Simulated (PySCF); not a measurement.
Gas-phase reaction: 2 AlF₃.NH₃ → Al₂H₆ + N₂ + 3 F₂

Computed with PySCF and rigid-rotor harmonic-oscillator thermochemistry at 1 bar. † marks an energy on the PBE0/def2-TZVP geometry and frequencies; other levels use their own. CCSD(T) freezes the core. 6-31G* has spherical d functions here. All species are closed-shell singlets. B3LYP is the form with VWN-RPA correlation. Adducts (AlF₃.NH₃) have no counterpoise correction, and HF, PBE, BLYP, B3LYP and PBE0 lack dispersion. AlF₃.NH₃, Al₂H₆: computed as isolated molecules; such fragments, hydroxides, amides, oligomers or adducts are transient or little studied in the gas. CCSD(T) isn't extrapolated to the basis-set limit.

| level | ΔH°(298 K), kJ |
|---|---|
| B3LYP/6-31G* | [?] |
| CCSD(T)/def2-SVP† | 2818 |
| HF/6-31G* | 2949 |
| PBE0/def2-TZVP | [?] |
| LDA/def2-TZVP† | 2953 |

Q: What belongs in the gaps?

A: 
- B3LYP/6-31G*, ΔH°(298 K), kJ: 2782
- PBE0/def2-TZVP, ΔH°(298 K), kJ: 2884
